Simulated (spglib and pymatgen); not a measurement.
MnAg₂SnTe₄: one structure

Space group I-42m (No. 121); a = b = 6.427 Å, c = 13.001 Å, α = β = γ = 90.00°

| atom | site | symmetry | x | y | z |
|---|---|---|---|---|---|
| Mn | 2a | -42m | 0.0000 | 0.0000 | 0.0000 |
| Ag | 4d | -4.. | 0.0000 | 0.5000 | 0.2500 |
| Sn | 2b | -42m | 0.0000 | 0.0000 | 0.5000 |
| Te | 8i | ..m | 0.2568 | 0.2568 | 0.3753 |

List the strongest reflections for Co Kα radiation (λ = 1.79026 Å).

Simulated powder pattern, Co Kα, λ = 1.79026 Å (kinematic, ideal powder, no thermal factors, no anomalous dispersion; the 30 strongest lines at most, above 1 %, up to 2θ = 90°):

```
2θ (°)  d (Å)  I/Imax (%)    hkl
------  -----  ----------  -----
17.88   5.762         1.5  (101)
27.81   3.725         100  (112)
28.85   3.593         1.3  (103)
37.20   2.807         1.6  (211)
46.12   2.285          51  (204)
46.40   2.272          25  (220)
54.47   1.956          16  (116)
54.96   1.940          30  (312)
66.85   1.625         4.2  (008)
67.71   1.607         8.0  (400)
74.29   1.482          13  (316)
74.70   1.475         6.1  (332)
85.25   1.322         8.9  (228)
85.85   1.314          17  (424)
```

The structure is the DFT-relaxed one (GGA, GGA+U or r2SCAN) of Materials Project entry mp-1206045. Worked out with spglib and pymatgen to 0.01 Å.
